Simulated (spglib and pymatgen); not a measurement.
Film: K3CrO4, I-42m (No. 121), a = b = 6.1442 Å, c = 8.5087 Å, α = β = γ = 90.00°.

Substrate: MgO, Fm-3m (No. 225), a = b = c = 4.1940 Å, α = β = γ = 90.00°; face (110).

Problem. Find a small coincidence cell for low-index faces of K3CrO4 on MgO (110), and its misfit.

Solution. Several could match; the one computed here: lattice matching after Zur and McGill, cells up to 250 Å², about 3 % in length and 1 % in angle, strain as put on the film; geometry alone, chemistry at the interface ignored.

```tsv
film face	film meshes	substrate meshes	area (Å²)	side 1 (Å)	side 2 (Å)	angle (°)	strain 1 (%)	strain 2 (%)
(001)	none	–	–	–	–	–	–	–
(100)	4	17	211.4	12.23	17.29	90.0	-0.5	+1.6
(110)	2	6	74.6	8.39	8.90	90.0	-1.4	+2.4
(101)	4	10	124.4	5.93	20.97	90.0	-2.5	-1.1
```

MgO: Coordinates from mp-1265 of the Materials Project (computed, not measured).

The structure is the DFT-relaxed one (GGA, GGA+U or r2SCAN) of Materials Project entry mp-19414. Analysis: spglib and pymatgen, 0.01 Å.
